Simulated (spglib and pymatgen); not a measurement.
```
CELL_PARAMETERS angstrom
      2.25274     1.30062     4.63431
     -2.25274     1.30062     4.63431
      0.00000    -2.60124     4.63431
ATOMIC_POSITIONS crystal
  Al 0.50000 0.50000 0.50000
  Al 0.00000 0.00000 0.00000
  B  0.75000 0.75000 0.75000
  B  0.25000 0.25000 0.25000
  O  0.75000 0.44209 0.05791
  O  0.25000 0.55791 0.94209
  O  0.05791 0.75000 0.44209
  O  0.94209 0.25000 0.55791
  O  0.44209 0.05791 0.75000
  O  0.55791 0.94209 0.25000
```

Task: Write the same structure as an XYZ file.

Result: 
```xyz
10
Lattice="2.2527 1.3006 4.6343 -2.2527 1.3006 4.6343 0.0000 -2.6012 4.6343" Properties=species:S:1:pos:R:3 pbc="T T T"
Al     0.0000     0.0000     6.9515
Al     2.2527    -1.3006     9.2686
B      0.0000     0.0000    10.4272
B      0.0000     0.0000     3.4757
O      0.6936     1.3998     5.7929
O     -0.6936    -1.3998     8.1100
O     -1.5591    -0.0992     5.7929
O      1.5591     0.0992     8.1100
O      0.8655    -1.3006     5.7929
O     -0.8655     1.3006     8.1100
```

The structure is the DFT-relaxed one (GGA, GGA+U or r2SCAN) of Materials Project entry mp-8110. (spglib and pymatgen; tolerance 0.01 Å.)
